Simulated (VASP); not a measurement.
# InBiTe2 with LDA: from relaxation to properties, part 4 of 4

Wanted: the relaxed cell of InBiTe2 and its properties. The cell is invented: it takes the structure of a Materials Project entry for BiTe (space group 166 there), with some of its atoms replaced by other elements, volume scaled by an estimate. It may not be a known or stable phase. The atoms of the start are displaced at random from the sites of a P2/m cell.

VASP 6.6.1; LDA; plane waves and PAW (Bi_d, Te, In_d); invented cell.

Still holding for the runs below: The k-mesh is coarse for a metal.

So far. Step 4 (Density, ELF and potential (LDA)): The pressure is 0.00 GPa and the largest force 0.000 eV/Å. Step 5 (Band structure (LDA)): There is no gap at this level.

### Step 6. Density of states (LDA)

A density of states needs more k-points than a total energy; ISMEAR = -5 takes tetrahedra, and LORBIT projects the states on the PAW spheres. The mesh is finer than in the run before.

Contents of INCAR:

```
SYSTEM = InBiTe2
PREC = Accurate
ENCUT = 400
EDIFF = 1E-06
NELM = 100
ISMEAR = -5
SIGMA = 0.05
LREAL = .FALSE.
ALGO = Normal
GGA = CA
NBANDS = 34
LORBIT = 11
LWAVE = .FALSE.
LCHARG = .FALSE.
KPAR = 2
NEDOS = 2001
```

Contents of POSCAR:

```
InBiTe2
1.0
    4.2933807500      0.0000000000      0.0000000000
    0.0000000000      4.5437786200      0.0000000000
   -0.0079361500      0.0000000000      6.2643918100
Bi Te In
1 2 1
Direct
    0.0000000000      0.5000000000      0.5000000000
    0.5000000000      0.0000000000      0.5000000000
    0.0000000000      0.5000000000      0.0000000000
    0.5000000000      0.0000000000      0.0000000000
```

Contents of KPOINTS:

```
Automatic mesh
0
Gamma
8 7 6
0 0 0
```

Potentials, in the order of the species: Bi_d, Te and In_d (LDA family, release 64).

Run with:

```console
mpirun -np 2 vasp_std
```

Log:

```text
[... set-up lines as in an earlier step ...]
 entering main loop
       N       E                     dE             d eps       ncg     rms          rms(c)
DAV:   1     0.336281631170E+03    0.33628E+03   -0.15500E+04  7080   0.104E+03
DAV:   2     0.202012801184E+02   -0.31608E+03   -0.30346E+03  7276   0.306E+02
DAV:   3    -0.147515613672E+02   -0.34953E+02   -0.34282E+02  8736   0.114E+02
DAV:   4    -0.162905663221E+02   -0.15390E+01   -0.15371E+01  8756   0.252E+01
DAV:   5    -0.163621750511E+02   -0.71609E-01   -0.71723E-01 10548   0.515E+00    0.756E+00
DAV:   6    -0.162260082253E+02    0.13617E+00   -0.52632E-01  9240   0.334E+00    0.508E+00
DAV:   7    -0.162182464851E+02    0.77617E-02   -0.79472E-02  9290   0.167E+00    0.143E+00
DAV:   8    -0.162170382597E+02    0.12082E-02   -0.56751E-03  8732   0.511E-01    0.269E-01
DAV:   9    -0.162172415552E+02   -0.20330E-03   -0.10979E-03 10374   0.225E-01    0.122E-01
DAV:  10    -0.162172443089E+02   -0.27537E-05   -0.84287E-05  8112   0.390E-02    0.399E-02
DAV:  11    -0.162172651756E+02   -0.20867E-04   -0.68006E-06 10020   0.151E-02    0.139E-02
DAV:  12    -0.162172594772E+02    0.56984E-05   -0.55522E-07  4490   0.387E-03    0.317E-03
DAV:  13    -0.162172573644E+02    0.21128E-05   -0.11127E-07  4194   0.242E-03    0.905E-04
DAV:  14    -0.162172585595E+02   -0.11951E-05   -0.38324E-08  4118   0.129E-03    0.344E-04
DAV:  15    -0.162172588982E+02   -0.33870E-06   -0.13906E-08  4084   0.835E-04
   1 F= -.16217259E+02 E0= -.16217259E+02  d E =0.000000E+00
 -----------------------------------------------------------------------------
|                                                                             |
|           W    W    AA    RRRRR   N    N  II  N    N   GGGG   !!!           |
|           W    W   A  A   R    R  NN   N  II  NN   N  G    G  !!!           |
|           W    W  A    A  R    R  N N  N  II  N N  N  G       !!!           |
|           W WW W  AAAAAA  RRRRR   N  N N  II  N  N N  G  GGG   !            |
|           WW  WW  A    A  R   R   N   NN  II  N   NN  G    G                |
|           W    W  A    A  R    R  N    N  II  N    N   GGGG   !!!           |
|                                                                             |
|     Tetrahedron method does not include variations of the Fermi             |
|     occupations, so forces and stress will be inaccurate. We suggest        |
|     using a different smearing scheme ISMEAR = 1 or 2 for metals in         |
|     relaxations.                                                            |
|                                                                             |
 -----------------------------------------------------------------------------
```

Wall time 57 s (2 MPI ranks of AMD EPYC 9R45, shared host); peak memory 0.68 GiB.

OUTCAR, selected parts (step 6):

```text
   k-points           NKPTS =    104   k-points in BZ     NKDIM =    104   number of bands    NBANDS=     34

   NELECT =      40.0000    total number of electrons

 E-fermi :   6.9040

 k-point     1 :       0.0000    0.0000    0.0000
  band No.  band energies     occupation
    ...
     16       3.3576      2.00000
     17       3.7901      2.00000
     18       4.7830      2.00000
     19       4.9254      2.00000
     20       5.3097      2.00000
     21       9.3618      0.00000
     22       9.9820      0.00000
     23      10.1783      0.00000
     24      10.3313      0.00000
     25      11.7191      0.00000
    ...

  Total        0.7830033      0.1394310     -0.6654967      0.0000000      0.0000000      0.0083240
  in kB       10.2654670      1.8279927     -8.7249113      0.0000000      0.0000000      0.1091313
  external PRESSURE =       1.1228495 kB  Pullay stress =       0.0000000 kB

 POSITION                                       TOTAL-FORCE (eV/Angst)
 -----------------------------------------------------------------------------------
     -0.00397      2.27189      3.13220        -0.000000      0.000000      0.000000
      2.14272      0.00000      3.13220        -0.000000      0.000000      0.000000
      0.00000      2.27189      0.00000        -0.000000      0.000000      0.000000
      2.14669      0.00000      0.00000         0.000000      0.000000      0.000000
 -----------------------------------------------------------------------------------
    total drift:                                0.000000      0.000000     -0.000000

  FREE ENERGIE OF THE ION-ELECTRON SYSTEM (eV)
  ---------------------------------------------------
  free  energy   TOTEN  =       -16.2172588982 eV

  energy  without entropy=      -16.2172588982  energy(sigma->0) =      -16.21725890

[... 6 parts as in an earlier step ...]

[... 10 further parts left out ...]
```

With tetrahedra the forces and stress of a metal are not exact derivatives of the energy.

Numbers from this step:

| Property | Result |
| --- | --- |
| SCF cycles | 15 |
| irreducible k-points | 104 |
| free energy (TOTEN) | -16.22 eV |
| Fermi energy | 6.904 eV |
| pressure | 0.1123 GPa |
| DOS at the Fermi level | 1.046 states/eV/cell |

The density of states has structure finer than the step of the table below, so its rows give means over 0.5 eV, whole bins alone (the curve runs from -12.0 to 5.00 eV). Peaks (eV: height): total -11.22: 5.33, -1.75: 3.80, 3.25: 4.19, 4.54: 4.36; Te p -2.20: 1.34, -1.75: 1.51, 3.25: 0.678, 4.54: 0.707; Bi p -3.79: 0.393, -0.38: 0.576, 0.98: 0.588, 3.25: 0.549; In p -2.73: 0.155, -0.38: 0.092, 3.18: 0.433, 4.54: 0.375; In s -5.84: 0.532, -0.38: 0.336, 0.83: 0.140.

States under -12.0 eV and over 5.0 eV are left out. The density of states by energy, zero at the Fermi level; means over each step; 7 of 8 lines; values in states/eV/cell:

| energy (eV) | total | Te p | Bi p | In p | In s | Te s | Te d |
| --- | --- | --- | --- | --- | --- | --- | --- |
| -11.5 | 2.65 | 0.00795 | 0.0301 | 0.0129 | 0.0281 | 1.51 | 6.4e-4 |
| -11.0 | 2.08 | 0.00895 | 0.0169 | 0.00868 | 0.0126 | 1.18 | 6.4e-4 |
| -10.5 | 1.16 | 0.0186 | 0.00915 | 0.00446 | 0.00515 | 0.408 | 9.1e-4 |
| -10.0 | 1.64 | 0.0247 | 0.00938 | 0.00499 | 0.0161 | 0.546 | 0.00204 |
| -9.5 | 0.581 | 0.00917 | 0.00419 | 9.4e-4 | 0.00919 | 0.182 | 7.8e-4 |
| -9.0 | 0.203 | 0.00224 | 9.3e-4 | 2.5e-4 | 0.00362 | 0.0667 | 3.3e-4 |
| -8.5 | 0 | 0 | 0 | 0 | 0 | 0 | 0 |
| -8.0 | 0 | 0 | 0 | 0 | 0 | 0 | 0 |
| -7.5 | 0 | 0 | 0 | 0 | 0 | 0 | 0 |
| -7.0 | 0.00127 | 1.8e-4 | 0 | 0 | 4.2e-4 | 7.4e-6 | 0 |
| -6.5 | 0.382 | 0.0570 | 8.6e-6 | 0.00199 | 0.125 | 0.00702 | 2.9e-4 |
| -6.0 | 1.34 | 0.199 | 0.00403 | 0.0114 | 0.426 | 0.0448 | 0.00219 |
| -5.5 | 2.06 | 0.361 | 0.0972 | 0.0352 | 0.421 | 0.0806 | 0.00327 |
| -5.0 | 1.42 | 0.294 | 0.152 | 0.0222 | 0.134 | 0.0387 | 0.00308 |
| -4.5 | 1.99 | 0.450 | 0.267 | 0.0269 | 0.127 | 0.0274 | 0.00645 |
| -4.0 | 2.36 | 0.598 | 0.324 | 0.0447 | 0.0692 | 0.0270 | 0.00775 |
| -3.5 | 2.61 | 0.728 | 0.268 | 0.0991 | 0.0485 | 0.0243 | 0.00978 |
| -3.0 | 3.05 | 0.948 | 0.241 | 0.142 | 0.0374 | 0.0251 | 0.0113 |
| -2.5 | 3.26 | 1.10 | 0.219 | 0.137 | 0.0338 | 0.0300 | 0.0129 |
| -2.0 | 3.27 | 1.22 | 0.154 | 0.118 | 0.0442 | 0.0244 | 0.0123 |
| -1.5 | 2.52 | 1.02 | 0.0620 | 0.0710 | 0.0476 | 0.0134 | 0.00857 |
| -1.0 | 0.618 | 0.150 | 0.0404 | 0.0329 | 0.0950 | 0.0125 | 0.00848 |
| -0.5 | 2.31 | 0.408 | 0.392 | 0.0764 | 0.271 | 0.0630 | 0.0427 |
| 0.0 | 1.16 | 0.200 | 0.229 | 0.0343 | 0.109 | 0.0331 | 0.0240 |
| 0.5 | 1.43 | 0.248 | 0.313 | 0.0475 | 0.0934 | 0.0486 | 0.0307 |
| 1.0 | 2.26 | 0.373 | 0.498 | 0.102 | 0.117 | 0.0898 | 0.0481 |
| 1.5 | 1.70 | 0.271 | 0.359 | 0.105 | 0.0536 | 0.0599 | 0.0429 |
| 2.0 | 1.80 | 0.248 | 0.298 | 0.196 | 0.0226 | 0.0502 | 0.0605 |
| 2.5 | 2.76 | 0.389 | 0.374 | 0.342 | 0.0247 | 0.0600 | 0.107 |
| 3.0 | 3.80 | 0.582 | 0.468 | 0.420 | 0.0302 | 0.0559 | 0.164 |
| 3.5 | 3.01 | 0.502 | 0.373 | 0.287 | 0.0346 | 0.0256 | 0.138 |
| 4.0 | 2.71 | 0.432 | 0.271 | 0.245 | 0.0464 | 0.0165 | 0.139 |
| 4.5 | 3.25 | 0.515 | 0.223 | 0.291 | 0.0531 | 0.0209 | 0.189 |

The finer mesh and the other smearing move the Fermi level by +0.21 eV from the 5×5×4 run, one measure of the sampling error in the zero of the bands above. Of the states within 0.3 eV of the Fermi level, the largest shares in the PAW spheres are Bi p 20 %, Te p 17 % and In s 9 %. The rest lies in smaller channels or between the spheres.

### Step 7. Results

* relaxed volume: 30.55 Å³/atom
* relaxed conventional cell a, b, c: 4.293, 4.544, 6.264 Å
* space group after relaxing, within 0.02 Å (lengths above averaged to it): Pmmm (No. 47)
* band gap: none, a metal
* DOS at the Fermi level: 1.05 states/eV/cell

**Reading.** With LDA, InBiTe2 relaxes to 30.55 Å³/atom in space group Pmmm and comes out as a metal. Band structure (LDA): Of the bands kept, 3 cross the Fermi level on this path. Spin-orbit coupling is left out, and with elements this heavy it would split and shift bands near the Fermi level. The k-sampling is coarse for a metal, so the Fermi level, pressures and the shape of the cell carry errors. No search among competing phases was made. All values are for a static lattice at zero temperature.

[Lines on the potential files, build, host, timing and source positions are cut from VASP's logs without a mark.]

[Logs are printed without paths, hosts, clocks, repeated set-up lines and the standing remarks that a program may print on its own settings, such as how far it seeks lower states.]

[Hosts, paths, dates, database ids (printed as entryN), source tags and the programs' standing remarks are cut or masked in the printed files.]

[A measured line is paired with the nearest computed mode of its activity, which favours agreement.]

[In band tables of VASP the shares of atoms and orbitals are scaled to a sum of 1 inside the atoms' spheres.]
